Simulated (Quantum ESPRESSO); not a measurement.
Field gradients of RbCl from PBE PAW (JTH datasets; density from pw.x of a modified build of Quantum ESPRESSO, gradients reconstructed from it by a script). The input of pw.x:

```
&CONTROL
  calculation = 'scf'
  prefix = 'x'
  pseudo_dir = './pseudo'
  outdir = './out'
  tprnfor = .true.
/
&SYSTEM
  ibrav = 0
  nat = 2
  ntyp = 2
  ecutwfc = 50
  ecutrho = 200
  occupations = 'fixed'
  nbnd = 12
/
&ELECTRONS
  conv_thr = 1e-11
/
ATOMIC_SPECIES
Rb 85.468 Rb.GGA_PBE-JTH.UPF
Cl 35.450 Cl.GGA_PBE-JTH.UPF
CELL_PARAMETERS angstrom
    3.955649850000     0.000000000000     0.000000000000
    0.000000000000     3.955649850000     0.000000000000
    0.000000000000     0.000000000000     3.896610300000
ATOMIC_POSITIONS crystal
Rb     0.000000000000     0.000000000000     0.000000000000
Cl     0.500000000000     0.500000000000     0.500000000000
K_POINTS automatic
6 6 6 0 0 0
```
The cell was made here from a computed Materials Project entry: strained by -1 % along the cube axis and by +0.5 % across it, atoms relaxed (PBE without dispersion, pw.x of Quantum ESPRESSO, symmetry kept). The parent is RbCl in Pm-3m; whether this form has been observed was not checked. Stability against distortions was not tested.

Vzz is the sum of three terms, each taken along its main axis: the smooth valence density, the ions (nucleus and frozen core) with the augmentation charges of all other spheres, and the all-electron minus smooth density in the atom's own sphere. The split hangs on the datasets.  Cores are frozen. Against all-electron runs on small test molecules, this scheme's |Vzz| missed by −3 to −9 % on Cl. Rb had no test against all-electron runs.

```
site         smooth valence density  ions and other spheres  own sphere  Vzz (a.u.)
-----------  ----------------------  ----------------------  ----------  ----------
Rb (atom 1)                   0.000                   0.001  (withheld)  (withheld)
Cl (atom 2)                  -0.001                  -0.001  (withheld)  (withheld)
```

Problem. Fill in the missing entries.

Solution. 
- Rb (atom 1), own sphere: 0.042
- Rb (atom 1), Vzz (a.u.): 0.044
- Cl (atom 2), own sphere: -0.030
- Cl (atom 2), Vzz (a.u.): -0.032
